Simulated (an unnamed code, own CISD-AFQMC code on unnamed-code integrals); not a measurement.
H4BSi, SMILES `[BH-][SiH3]` (lower triplet) (charge -1, multiplicity 3). This triplet lies 0.26 eV below the relaxed singlet at the level frozen-core CCSD(T)/aug-cc-pVTZ // PBE0-D3(BJ)/def2-TZVPD (unnamed code).

Z-matrix (Å, degrees):
```
Si
H 1 1.5124
H 1 1.5264 2 100.98
H 1 1.5264 2 100.97 3 102.31
B 1 1.9274 2 114.02 4 128.85
H 5 1.2013 1 141.16 2 179.80
```
Charge -1, spin multiplicity 3.

Frozen-core energies in aug-cc-pVDZ from the unnamed code at a geometry from PBE0-D3(BJ)/def2-TZVPD; the HF reference has <S^2> = 2.02 and the T1 diagnostic is 0.017.

```json
[
 {"level": "HF", "energy (Ha)": "-315.85852"},
 {"level": "MP2", "energy (Ha)": "-316.05104"},
 {"level": "CCSD", "energy (Ha)": "-316.09387"},
 {"level": "CCSD(T)", "energy (Ha)": "-316.10098"}
]
```

Question: Estimate the energies of CCSDT, phaseless AFQMC, CISD trial (own CISD-AFQMC code on the unnamed code integrals; ±0.21 mHa) and CCSDT(Q), and give each level's difference from CCSDT(Q).

Answer: 
```tsv
level	energy (Ha)	difference from CCSDT(Q) (mHa)
MP2	-316.05104	51.65
CCSD	-316.09387	8.82
CCSD(T)	-316.10098	1.71
CCSDT	-316.10237	0.32
phaseless AFQMC, CISD trial (own CISD-AFQMC code on the unnamed code integrals; ±0.21 mHa)	-316.10269	0.00
CCSDT(Q)	-316.10269	0.00
```
